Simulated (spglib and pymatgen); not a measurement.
```cif
data_La9Rh27
_chemical_formula_sum 'La9 Rh27'
_space_group_name_H-M_alt 'R-3m :H'
_space_group_IT_number 166
_space_group_name_Hall '-R 3 2"'
_cell_length_a 5.32125
_cell_length_b 5.32125
_cell_length_c 26.58634
_cell_angle_alpha 90.000
_cell_angle_beta 90.000
_cell_angle_gamma 120.000
loop_
_atom_site_label
_atom_site_type_symbol
_atom_site_symmetry_multiplicity
_atom_site_Wyckoff_symbol
_atom_site_fract_x
_atom_site_fract_y
_atom_site_fract_z
_atom_site_occupancy
La1 La 6 c 0.00000 0.00000 0.13843 1
La2 La 3 a 0.00000 0.00000 0.00000 1
Rh1 Rh 18 h 0.00155 0.50077 0.08088 1
Rh2 Rh 6 c 0.00000 0.00000 0.33239 1
Rh3 Rh 3 b 0.00000 0.00000 0.50000 1
```

Task: Describe the stacking of atomic layers parallel to (012) and the surface mesh of an ideal cut.

Result: Surface mesh 5.321 Å × 9.380 Å, angle 90.0°, area 49.91 Å². The stacking repeats (up to a lateral shift) every 4.354 Å. Layers (atoms within 0.1 Å grouped), per mesh:

```json
[
 {"layer": "1", "height (Å)": "0.00", "atoms": "Rh3", "gap to next (Å)": "0.26"},
 {"layer": "2", "height (Å)": "0.26", "atoms": "La", "gap to next (Å)": "0.51"},
 {"layer": "3", "height (Å)": "0.77", "atoms": "Rh", "gap to next (Å)": "0.70"},
 {"layer": "4", "height (Å)": "1.47", "atoms": "Rh La", "gap to next (Å)": "0.70"},
 {"layer": "5", "height (Å)": "2.17", "atoms": "Rh", "gap to next (Å)": "0.51"},
 {"layer": "6", "height (Å)": "2.67", "atoms": "La", "gap to next (Å)": "0.26"},
 {"layer": "7", "height (Å)": "2.94", "atoms": "Rh3", "gap to next (Å)": "1.42"}
]
```

The structure is the DFT-relaxed one (GGA, GGA+U or r2SCAN) of Materials Project entry mp-569100. Worked out with spglib and pymatgen to 0.01 Å.
